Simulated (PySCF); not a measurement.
Gas-phase reaction: 4 SiHF + 3 NH₂ = 2 H₂SiNH + N + 2 SiH₂F₂

Method: PySCF energies plus ideal-gas RRHO corrections (1 bar). † marks an energy on the PBE0/def2-TZVP geometry and frequencies; other levels use their own. CCSD(T) freezes the core. 6-31G* has spherical d functions here. Open shells (unrestricted): NH₂ (multiplicity 2), N (multiplicity 4); the rest are closed-shell singlets. B3LYP is the form with VWN-RPA correlation. SiHF, H₂SiNH: computed as isolated molecules; such fragments, hydroxides, amides, oligomers or adducts are transient or little studied in the gas. CCSD(T) isn't extrapolated to the basis-set limit.

B3LYP/6-31G* gives ΔH°(298 K) = -621 kJ.

**Question.** What do CCSD(T)/def2-TZVPP†, PBE/def2-SVP, ωB97X-V/def2-TZVP† give?

**Answer.** CCSD(T)/def2-TZVPP†: -686 kJ; PBE/def2-SVP: -628 kJ; ωB97X-V/def2-TZVP†: -678 kJ. For scale, ΔH°(298 K) is -621 kJ at this level, -643 kJ at ωB97M-V/def2-TZVP†, and runs from -848 to -579 kJ over the 20 levels computed († marks an energy on the PBE0/def2-TZVP geometry).
